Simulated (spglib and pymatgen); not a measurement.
```
Yb5Sn3
1.0
    9.34296     0.00000     0.00000
   -4.67148     8.09124     0.00000
    0.00000     0.00000     6.68429
Yb Sn
10 6
Direct
  0.66667   0.33333   0.50000
  0.33333   0.66667   0.50000
  0.33333   0.66667   0.00000
  0.66667   0.33333   0.00000
  0.00000   0.73103   0.75000
  0.00000   0.26897   0.25000
  0.26897   0.00000   0.25000
  0.73103   0.00000   0.75000
  0.26897   0.26897   0.75000
  0.73103   0.73103   0.25000
  0.00000   0.38749   0.75000
  0.00000   0.61251   0.25000
  0.61251   0.00000   0.25000
  0.38749   0.00000   0.75000
  0.61251   0.61251   0.75000
  0.38749   0.38749   0.25000
```

Question: Give the reciprocal lattice vectors (with 2π) and the volume of the Brillouin zone.

Answer: rows in 1/Å:
```
0.6725  0.3883  0.0000
0.0000  0.7765  0.0000
0.0000  0.0000  0.9400
```

Zone volume 0.4909 Å⁻³.

Question: How many irreducible k-points remain of a Γ-centred 6×6×7 mesh, with time reversal?

Answer: 28 of 252.

Structure: Materials Project mp-979912, relaxed with DFT. (spglib and pymatgen; tolerance 0.01 Å.)
